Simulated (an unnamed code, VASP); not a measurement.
## KCl (Sylvite): VASP beside the unnamed code

Aim: how closely do two programs agree when they are given the same cell, functional and k mesh?

Main program and level: unnamed code; plane waves, with VASP 6.6.1 beside it; single point at PBEsol.

### Step 1. Starting point

It takes space group Fm-3m (No. 225, cubic). The conventional cell has a = 6.293 Å, b = 6.293 Å, c = 6.293 Å, α = 90.00°, β = 90.00°, γ = 90.00°. Nearest to K lie 6 Cl at 3.15 Å. Cl has 6 K at 3.15 Å nearest. Farther neighbours and most contacts between anions are not listed.

Coordinates:

```cif
data_structure
_symmetry_space_group_name_H-M 'Fm-3m'
_symmetry_Int_Tables_number 225
_cell_length_a 6.2929
_cell_length_b 6.2929
_cell_length_c 6.2929
_cell_angle_alpha 90.000
_cell_angle_beta 90.000
_cell_angle_gamma 90.000
_cell_volume 249.21
loop_
_atom_site_label
_atom_site_type_symbol
_atom_site_symmetry_multiplicity
_atom_site_Wyckoff_symbol
_atom_site_fract_x
_atom_site_fract_y
_atom_site_fract_z
_atom_site_occupancy
K1 K 4 a 0.00000 0.00000 0.00000 1
Cl1 Cl 4 b 0.50000 0.00000 0.00000 1
```

### Step 2. The unnamed code: single point, PBEsol

The unnamed code runs on its default PAW (the set named soft_2) files.

With cell and atoms fixed, the geometry can't cause a difference; cores, projectors, grids and the points listed under the comparison can.

The input, input.yaml:

```yaml
crystal:
  lattice:
    - [0.0, 3.14647, 3.14647]
    - [3.14647, 0.0, 3.14647]
    - [3.14647, 3.14647, 0.0]
  atoms:
    - { symbol: K, position: [0.0, 0.0, 0.0] }
    - { symbol: Cl, position: [0.5, 0.5, 0.5] }
hamiltonian:
  xc: pbesol
  pseudopotentials: { kind: paw }
kpoints:
  mp_grid: { grid: [6, 6, 6] }
scf:
  occupations: { method: gaussian, width: 0.05 }
  n_extra_bands: 4
output:
  forces: true
  stress: true
  eigenvalues: true
```

The run is started by

```console
$ dft run input.yaml --threads 2 --pin off --max-ram 4608MiB --backend cpu --events-out ev --progress --plain --runs-dir out
```

Numbers of over 12 decimals in the logs are rounded to 6 here.

The log of the run:

```text
scf.n_extra_bands = 4 over 8 filled bands (N_el = 16.0): the run solves 12 bands
Engine: dft, aarch64-unknown-linux-gnu
Pseudopotentials: kind: paw
Pseudopotential: K, paw, valence charge 9, recommended cutoff 420 eV (normal), K.paw
Pseudopotential: Cl, paw, valence charge 7, recommended cutoff 420 eV (normal), Cl.paw
Functional definition: PBEsol
  exchange = pbesol_x
  correlation = pbesol_c
Crystal: 2 atoms, lattice volume = 62.302 Å³
Basis set: ecut = 420 eV, 1243 PW (Γ), exchange–correlation on 60×60×60 points (8 copies of the dense FFT grid, shifted against one another)
Bands: 12, of which v1, the nominal top of the filled ones, is band 8 counted from 1 (7 counted from 0)
Symmetry: 48 space group operations
Space group: Fm-3m (ITA 225), of the structure as read, at distance tolerance 4.0e-5 Å
k-points: 16 of 216
Non-local potential: K, projectors of the file, l = 0: 3, l = 1: 2, l = 2: 2
Non-local potential: Cl, projectors of the file, l = 0: 2, l = 1: 2, l = 2: 2
PAW form: soft (Blöchl's): semilocal exchange-correlation on the pseudo side does not see the compensation charge
PAW frozen core: K, regenerated for the run's functional, and the local potential with it (the file was generated under x = pbe(κ = 0.804, μ = 0.219515), c = pbe(β = 0.066725))
PAW frozen core: Cl, regenerated for the run's functional, and the local potential with it (the file was generated under x = pbe(κ = 0.804, μ = 0.219515), c = pbe(β = 0.066725))
PAW one-centre angular grid: K, 110 points (default); XC on 64 Gauss nodes
PAW one-centre angular grid: Cl, 110 points (default); XC on 64 Gauss nodes
Initial density: superposition of atomic densities (neutral atoms: chi_scale 0, normalization atom), corrected by the library's trained network
Initial wavefunctions: pseudopotential atomic-orbital guess
Functional: x = pbesol(κ = 0.804, μ = 0.123457), c = pbesol(β = 0.046)
SCF iter   1: F=—  HF=-2580.742408 eV  |F-HF|=—  |Δ(HF+E_count)|=         —  Δρ=3.08e-3  dr2=7.91e-3  ethr=1.77e-3  ⟨swp⟩=5.8  Hψ=1201  notcnv=0
preconditioner: auto → none  [insulator: Δε(μ)=4.960 eV  Ē_g=15.103 eV  σ=0.050 eV  W_gap=1.00  n_scr=14 (ndim 8)  ℏωp=17.6 eV  f_vac=0.081  D(μ)=0.00/eV (n_scr^D=0)  ε∞_Penn≈2.4]
SCF iter   2: F=—  HF=-2580.739315 eV  |F-HF|=—  |Δ(HF+E_count)|=   3.09e-3  Δρ=9.55e-4  dr2=2.67e-4  ethr=4.95e-5  ⟨swp⟩=2.3  Hψ=408  notcnv=0
SCF iter   3: F=—  HF=-2580.739272 eV  |F-HF|=—  |Δ(HF+E_count)|=   4.30e-5  Δρ=3.82e-4  dr2=4.17e-5  ethr=1.67e-6  ⟨swp⟩=2.2  Hψ=308  notcnv=0
SCF iter   4: F=—  HF=-2580.739270 eV  |F-HF|=—  |Δ(HF+E_count)|=   1.89e-6  Δρ=6.14e-5  dr2=1.07e-6  ethr=2.60e-7  ⟨swp⟩=1.9  Hψ=278  notcnv=0
iter 5 did not close the SCF: its close was put off for the readings that it lacked (scf_convergence_deferred on its scf_iter line)
SCF iter   5: F=-2580.739270 eV  HF=-2580.739270 eV  |F-HF|=1.31e-8  |Δ(HF+E_count)|=   1.26e-7  Δρ=5.09e-6  dr2=9.20e-9  ethr=6.66e-9  ⟨swp⟩=2.9  Hψ=310  notcnv=0
SCF iter   6: F=-2580.739270 eV  HF=-2580.739270 eV  |F-HF|=3.84e-10  |Δ(HF+E_count)|=   1.63e-8  Δρ=9.42e-7  dr2=5.71e-10  ethr=5.75e-11  ⟨swp⟩=2.0  Hψ=618  notcnv=0
SCF 1 converged in 6 iterations: F = -2580.739270 eV  dr2 = 5.71e-10
  greatest PAW one-centre occupation: 0.987 electrons in one spin orbital (limit 2), on the K atom at site 0 (counted from 0), in its partial waves of l = 0
SCF converged after 6 iterations
Free energy (F): -2580.739270 eV
Harris-Foulkes:  -2580.739270 eV  (|F-HF|=3.84e-10)
Internal energy: -2580.739270 eV  (E = F + TS)
E sigma→0 (E₀):  -2580.739270 eV
Fermi energy:    3.300154 eV
--- Per-component energies (eV) ---
  E_band       = -131.830717
  E_kinetic    = 415.169741
  E_local      = -834.799701  (includes V_loc(G=0)·N_el)
  E_nonlocal   = 42.392465
  E_hartree    = 278.863101
  E_xc         = -239.910144
  E_vxc        = -285.625599  (∫ρ·V_xc dr)
  E_paw        = -1403.620493  (= ΣΔE_a)
  E_vpaw       = -26.693624  (= ΣTr[D̂ρ^β])
  E_aug_tail   = 0.000089  (compensation charges beyond the density's cutoff)
  E_ewald      = -839.020646
  E_core_change = 0.186317  (= ΣΔE_core)
  E_smearing   = -0.000000  (= −TS)
  E_closure    = -0.000000  (closes the sum)
  Σ components = -2580.739270   (vs F -2580.739270, Δ=0.00e0)
--- Forces (eV/Å), atoms counted from 1 ---
  atom   1  K     -0.00000000     0.00000000    -0.00000000
  atom   2  Cl     0.00000000     0.00000000     0.00000000
  max |Σ_I F_I| component: 8.61e-30 eV/Å
--- Stress (GPa, compression-positive) ---
       -0.409518       0.000000       0.000000
        0.000000      -0.409518      -0.000000
       -0.000000      -0.000000      -0.409518
  P = ⅓ Tr σ = -0.4095 GPa (-4.095 kbar)
--- Band table (eV; the first three rows and the last of 16) ---
  k-point 0: bands = [... 4 lower, -9.7829, 0.7867, 0.7867, 0.7867, 5.8131, 9.0640, 9.0640, 9.0640]
  k-point 1: bands = [... 4 lower, -9.7193, 0.4616, 0.6985, 0.6985, 6.4555, 8.8775, 9.4089, 9.4089]
  k-point 2: bands = [... 4 lower, -9.6012, -0.0689, 0.5319, 0.5319, 7.6797, 8.9329, 10.3449, 10.3449]
  k-point 15: bands = [... 4 lower, -9.7303, 0.2004, 0.3530, 0.4194, 7.9084, 9.5732, 9.7384, 10.8507]
```

Elapsed: 0.68 s, on 2 threads of Arm Neoverse V2, shared host; peak memory 0.28 GiB; 1 s of CPU time.

Reading the cycles: dr2 is the Hartree energy of the density residual (eV), the measure of convergence; HF is the Harris–Foulkes estimate of the energy, which meets the free energy F at convergence.

The run ends at a pressure of -0.41 GPa.

### Step 3. VASP: single point, PBEsol

The same cell, functional, mesh and smearing now go to VASP, with its own data sets and cutoff.

Lines of VASP's logs that name or quote its potential files are left out.

The input, INCAR:

```
SYSTEM = KCl
PREC = Accurate
ENCUT = 400
EDIFF = 1E-05
NELM = 100
ISMEAR = 0
SIGMA = 0.05
LREAL = .FALSE.
ALGO = Normal
GGA = PS
NBANDS = 14
LORBIT = 11
LWAVE = .FALSE.
LCHARG = .FALSE.
KPAR = 4
```

The input, POSCAR:

```
KCl
1.0
    0.0000000000      3.1464700000      3.1464700000
    3.1464700000      0.0000000000      3.1464700000
    3.1464700000      3.1464700000      0.0000000000
K Cl
1 1
Direct
    0.0000000000      0.0000000000      0.0000000000
    0.5000000000      0.5000000000      0.5000000000
```

The input, KPOINTS:

```
Automatic mesh
0
Gamma
6 6 6
0 0 0
```

PAW data sets: K_sv and Cl (PBE family, release 64).

The run is started by

```console
$ mpirun -np 4 vasp_std
```

The log of the run:

```text
[banner, memory and clock lines left out]
running    4 mpi-ranks, on    1 nodes
 distrk:  each k-point on    1 cores,    4 groups
 distr:  one band on    1 cores,    1 groups

 POSCAR found type information on POSCAR K Cl
 POSCAR found :  2 types and       2 ions
|                                                                             |
|               ----> ADVICE to this user running VASP <----                  |
|                                                                             |
|     You enforced a specific xc type in the INCAR file but a different       |
|     [... a line on the potential file left out ...]
|     I HOPE YOU KNOW WHAT YOU ARE DOING!                                     |
|                                                                             |

 LDA part: xc-table for (Slater+PW92), standard interpolation
 POSCAR, INCAR and KPOINTS ok, starting setup
 FFT: planning ... GRIDC
 FFT: planning ... GRID_SOFT
 FFT: planning ... GRID
 WAVECAR not read
 entering main loop
       N       E                     dE             d eps       ncg     rms          rms(c)
DAV:   1     0.902730162616E+02    0.90273E+02   -0.63456E+03   448   0.845E+02
DAV:   2    -0.195064516104E+01   -0.92224E+02   -0.86909E+02   582   0.234E+02
DAV:   3    -0.704769083429E+01   -0.50970E+01   -0.50703E+01   592   0.502E+01
DAV:   4    -0.727091929358E+01   -0.22323E+00   -0.22316E+00   712   0.914E+00
DAV:   5    -0.727226593018E+01   -0.13466E-02   -0.13466E-02   598   0.739E-01    0.321E+00
DAV:   6    -0.702530693285E+01    0.24696E+00   -0.39130E-01   538   0.337E+00    0.264E+00
DAV:   7    -0.701140676500E+01    0.13900E-01   -0.89311E-02   580   0.176E+00    0.153E+00
DAV:   8    -0.702159238567E+01   -0.10186E-01   -0.16654E-02   602   0.957E-01    0.191E-01
DAV:   9    -0.702217242068E+01   -0.58004E-03   -0.92386E-04   580   0.191E-01    0.953E-02
DAV:  10    -0.702274233638E+01   -0.56992E-03   -0.54487E-04   466   0.154E-01    0.204E-02
DAV:  11    -0.702275589882E+01   -0.13562E-04   -0.22861E-05   600   0.302E-02    0.136E-02
DAV:  12    -0.702275953051E+01   -0.36317E-05   -0.81229E-06   370   0.173E-02
   1 F= -.70227595E+01 E0= -.70227595E+01  d E =-.357518E-13
```

Parts of OUTCAR (step 3):

```text
ion  position               nearest neighbor table
   1  0.000  0.000  0.000-   2 3.15   2 3.15   2 3.15   2 3.15   2 3.15   2 3.15
   2  0.500  0.500  0.500-   1 3.15   1 3.15   1 3.15   1 3.15   1 3.15   1 3.15

  LATTYP: Found a face centered cubic cell.
 ALAT       =     6.2929400000

 Subroutine GETGRP returns: Found 48 space group operations
 (whereof 48 operations were pure point group operations)

The static configuration has the point symmetry O_h .

 Found     16 irreducible k-points:

   k-points           NKPTS =     16   k-points in BZ     NKDIM =     16   number of bands    NBANDS=     14

   dimension x,y,z NGX =    30 NGY =   30 NGZ =   30
   dimension x,y,z NGXF=    60 NGYF=   60 NGZF=   60

   ENCUT  =  400.0 eV  29.40 Ry    5.42 a.u.   7.26  7.26  7.26*2*pi/ulx,y,z

   NELECT =      16.0000    total number of electrons

 k-points in reciprocal lattice and weights: Automatic mesh
   0.00000000  0.00000000  0.00000000       0.005
   0.16666667  0.00000000  0.00000000       0.037
   0.33333333  0.00000000  0.00000000       0.037
   0.50000000  0.00000000  0.00000000       0.019
   0.16666667  0.16666667  0.00000000       0.028
   0.33333333  0.16666667  0.00000000       0.111
   0.50000000  0.16666667  0.00000000       0.111
  -0.33333333  0.16666667  0.00000000       0.111
  -0.16666667  0.16666667  0.00000000       0.056
[...]
-0.33333333  0.33333333  0.16666667       0.111
  -0.33333333  0.50000000  0.16666667       0.056

 average (electrostatic) potential at core
       1 -36.1366       2 -94.5244

 E-fermi :  -1.6640

 k-point     1 :       0.0000    0.0000    0.0000
  band No.  band energies     occupation
    ...
      4     -12.4762      2.00000
      5     -12.4762      2.00000
      6      -1.9044      2.00000
      7      -1.9044      2.00000
      8      -1.9044      2.00000
      9       3.1161      0.00000
     10       6.3888      0.00000
     11       6.3888      0.00000
     12       6.3888      0.00000
     13       7.2751      0.00000
    ...

 k-point     2 :       0.1667    0.0000    0.0000
  band No.  band energies     occupation
    ...
      4     -12.4786      2.00000
      5     -12.4124      2.00000
      6      -2.2304      2.00000
      7      -1.9925      2.00000
      8      -1.9925      2.00000
      9       3.7594      0.00000
     10       6.1992      0.00000
     11       6.7364      0.00000
     12       6.7364      0.00000
     13       7.6505      0.00000
    ...

 k-point     3 :       0.3333    0.0000    0.0000
  band No.  band energies     occupation
    ...
      4     -12.4835      2.00000
      5     -12.2940      2.00000
      6      -2.7620      2.00000
      7      -2.1591      2.00000
      8      -2.1591      2.00000
      9       4.9888      0.00000
     10       6.2476      0.00000
     11       7.6809      0.00000
     12       7.6809      0.00000
     13       8.5986      0.00000
    ...

  Total       -0.1420697     -0.1420697     -0.1420697      0.0000000     -0.0000000     -0.0000000
  in kB       -3.6535170     -3.6535170     -3.6535170      0.0000000     -0.0000000     -0.0000000
  external PRESSURE =      -3.6535170 kB  Pullay stress =       0.0000000 kB

  energy-cutoff  :      400.00
  volume of cell :       62.30
      direct lattice vectors                 reciprocal lattice vectors
     0.000000000  3.146470000  3.146470000    -0.158908237  0.158908237  0.158908237
     3.146470000  0.000000000  3.146470000     0.158908237 -0.158908237  0.158908237
     3.146470000  3.146470000  0.000000000     0.158908237  0.158908237 -0.158908237

 POSITION                                       TOTAL-FORCE (eV/Angst)
 -----------------------------------------------------------------------------------
      0.00000      0.00000      0.00000        -0.000000     -0.000000     -0.000000
      3.14647      3.14647      3.14647         0.000000      0.000000      0.000000
 -----------------------------------------------------------------------------------
    total drift:                                0.000000      0.000000      0.000000

  FREE ENERGIE OF THE ION-ELECTRON SYSTEM (eV)
  ---------------------------------------------------
  free  energy   TOTEN  =        -7.0227595305 eV

  energy  without entropy=       -7.0227595305  energy(sigma->0) =       -7.02275953

 total charge
# of ion       s       p       d       tot
------------------------------------------
    1        1.956   5.568   0.026   7.549
    2        1.578   3.538   0.000   5.116
--------------------------------------------------
tot          3.534   9.106   0.026  12.665

[... 3 further parts left out ...]
```

The run ends at a pressure of -0.37 GPa.

### Step 4. Differences

Known differences besides the PAW data sets themselves: the cutoff is 420 eV in the unnamed code and 400 eV in VASP; the unnamed code makes its cores anew for this functional, VASP keeps those of its PBE data sets; VASP leaves aspherical gradient terms in its spheres out (LASPH is not set), the unnamed code keeps them. Total energies have different zeros and are not compared.

The two programs side by side:

```tsv
quantity	unnamed code	VASP	difference
pressure (GPa)	-0.41	-0.37	-0.04
gap on the k mesh (eV)	5.026	5.021	+0.006
```

### Step 5. Looking for the cause

An all-electron run, which needs no data sets, serves as referee.

```tsv
run	difference in gap on the k mesh (eV)
as above	0.0058
The unnamed code's all-electron LAPW method	0.0058
```

The further unnamed-code run took 2 s on 2 threads of Arm Neoverse V2, shared host.

### Step 6. What came out

* difference in gap on the k mesh (single point, PBEsol): 0.0058 eV

In words: The difference in gap on the k mesh is 0.0058 eV (single point, PBEsol), within the 0.08 eV picked in this series as the mark of a large difference. For single point, PBEsol: no further run halves the difference in gap on the k mesh; only the unnamed code's side was varied. The all-electron run, which needs no data set, lies 0.0058 eV from VASP and 8.0e-5 eV from the unnamed code's PAW result, so it sides with the unnamed code. Differences of this kind measure data sets and numerical settings, not the functional's error against experiment.

[Lines on the potential files, build, host, timing and source positions are cut from VASP's logs without a mark.]

[Logs are printed without paths, hosts, clocks, repeated set-up lines and the standing remarks that a program may print on its own settings, such as how far it seeks lower states.]

[Hosts, paths, dates, database ids (printed as entryN), source tags and the programs' standing remarks are cut or masked in the printed files.]
